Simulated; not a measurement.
The lowest doublet and quartet of FSi (SMILES F[Si]); geometries from B3LYP-D3(BJ)/def2-TZVP, each state relaxed from the structure named, with no frequency check.
Doublet at the quartet's geometry (charge 0, multiplicity 2):
```xyz
2

F      0.00000     0.00000    -0.99015
Si     0.00000     0.00000     0.63653
```

A positive gap puts the quartet lower; no zero-point energy. U- takes an unrestricted doublet. The quartet is unrestricted in single-reference levels. Active spaces average the two states.

Cores are frozen in the correlated methods.

Run with an electronic-structure code. Values without a source in brackets are computed.

U-PBE/def2-TZVPP gives -82.54 kcal/mol for the gap E(doublet) − E(quartet), vertical, at the quartet's geometry.

**Question.** Predict the shift from PBE, with its sign, for: U-r2SCAN/def2-TZVPP, U-PBE0/def2-TZVPP, U-wB97M-V/def2-TZVPP, U-B2PLYP/def2-TZVPP, U-MP2/cc-pV(Q+d)Z, U-CCSD(T)/cc-pV(Q+d)Z, SC-NEVPT2 on SA-CASSCF(3,4)/cc-pV(Q+d)Z, FIC-MRCISD+Q on SA-CASSCF(3,4)/cc-pV(Q+d)Z.

**Answer.** U-r2SCAN/def2-TZVPP 8.76; U-PBE0/def2-TZVPP 2.34; U-wB97M-V/def2-TZVPP -9.85; U-B2PLYP/def2-TZVPP -3.53; U-MP2/cc-pV(Q+d)Z 5.77; U-CCSD(T)/cc-pV(Q+d)Z 0.55; SC-NEVPT2 on SA-CASSCF(3,4)/cc-pV(Q+d)Z 1.98; FIC-MRCISD+Q on SA-CASSCF(3,4)/cc-pV(Q+d)Z 0.95 kcal/mol. 6 of 8 lie above PBE; the widest gap is to U-wB97M-V/def2-TZVPP.
